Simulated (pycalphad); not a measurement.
Source of the numbers: pycalphad with the COST 507 light-alloy database (1999); pressure 1 atm. The database dates from 1999; later assessments differ in places, in temperatures and in the compounds included. Amounts are mole fractions of atoms.

Problem. Give the equilibrium state of Zn-1Cu (at.%) at 475 K.

Solution. 
```
T = 475.00 K, P = 101325 Pa, N = 1 mol of atoms
G = -21293 J/mol, H = 4435 J/mol, S = 54.16 J/(mol K)  (SER reference)
chemical potentials (J/mol): Zn -20947, Cu -55503
phase             fraction      x(Zn)      x(Cu)
HCP_ZN              0.9723     0.9937     0.0063
HCP_A3              0.0277     0.8589     0.1411
```

HCP_A3 is hcp; HCP_ZN is hcp (Zn). In Cu-Zn the hcp model also describes the ε phase near CuZn₄.
